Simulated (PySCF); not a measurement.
Gas-phase reaction: AlHCl₂ = AlCl₂ + H

Method: PySCF energies (xtb for GFN2) plus ideal-gas RRHO corrections (1 bar). † marks an energy on the PBE0/def2-TZVP geometry and frequencies; other levels use their own. MP2 and CCSD(T) freeze the core. 6-31G* has spherical d functions here. Open shells (unrestricted): AlCl₂ (multiplicity 2), H (multiplicity 2); the rest are closed-shell singlets. GFN2 has no spin-polarisation term. B3LYP is the form with VWN-RPA correlation. AlHCl₂: computed as isolated molecules; such fragments, hydroxides, amides, oligomers or adducts are transient or little studied in the gas. MP2 isn't extrapolated to the basis-set limit. CCSD(T) isn't extrapolated to the basis-set limit.

```tsv
level	ΔH°(298 K), kJ
B3LYP/6-31G*	?
B3LYP/def2-TZVP†	344
CCSD(T)/def2-SVP†	?
CCSD(T)/def2-TZVPP†	350
GFN2-xTB	?
HF/def2-TZVP†	270
MP2/def2-SVP†	331
PBE0/def2-TZVP	330
LDA/def2-TZVP†	?
```

**Question.** What belongs in the gaps?

**Answer.** 
- B3LYP/6-31G*, ΔH°(298 K), kJ: 341
- CCSD(T)/def2-SVP†, ΔH°(298 K), kJ: 345
- GFN2-xTB, ΔH°(298 K), kJ: 448
- LDA/def2-TZVP†, ΔH°(298 K), kJ: 359
